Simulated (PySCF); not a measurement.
Gas-phase reaction: 2 SiH2(NH2)2 ⇌ N2H2 + 2 SiH3 + 2 NH2

Computed with PySCF and rigid-rotor harmonic-oscillator thermochemistry at 1 bar. † marks an energy on the PBE0/def2-TZVP geometry and frequencies; other levels use their own. CCSD(T) freezes the core. 6-31G* has spherical d functions here. Open shells (unrestricted): SiH3 (multiplicity 2), NH2 (multiplicity 2); the rest are closed-shell singlets. No R ln 2 is added for the mirror-image form of SiH2(NH2)2. SiH2(NH2)2: computed as isolated molecules; such fragments, hydroxides, amides, oligomers or adducts are transient or little studied in the gas. CCSD(T) isn't extrapolated to the basis-set limit; its ΔH°(298 K) is 1119.6 kJ in def2-SVP and 1223.9 kJ in def2-TZVPP. The harmonic model lacks anharmonicity and excited electronic states, which grow with temperature; levels with a mode under 35 cm⁻¹ are left out. Internal rotation in SiH2(NH2)2 is treated as a harmonic vibration of one conformer, which makes the entropy rough.

| level | ΔE electronic, kJ | ΔH°(298 K), kJ | ΔS°(298 K), J/K | ΔG°(2500 K), kJ |
|---|---|---|---|---|
| BLYP/def2-TZVP† | 1203 | 1142 | 462 | 71 |
| CCSD(T)/def2-TZVPP† | 1284 | 1224 | 462 | 153 |
| HF/6-31G* | 997 | 936 | 466 | -150 |
| PBE/def2-TZVP† | 1258 | 1198 | 462 | 127 |
| PBE0/def2-QZVP† | 1288 | 1228 | 462 | 157 |
| LDA/def2-TZVP† | 1480 | 1419 | 462 | 349 |
ΔH° is lowest at HF/6-31G* and highest at LDA/def2-TZVP†. No reference value is set beside these.
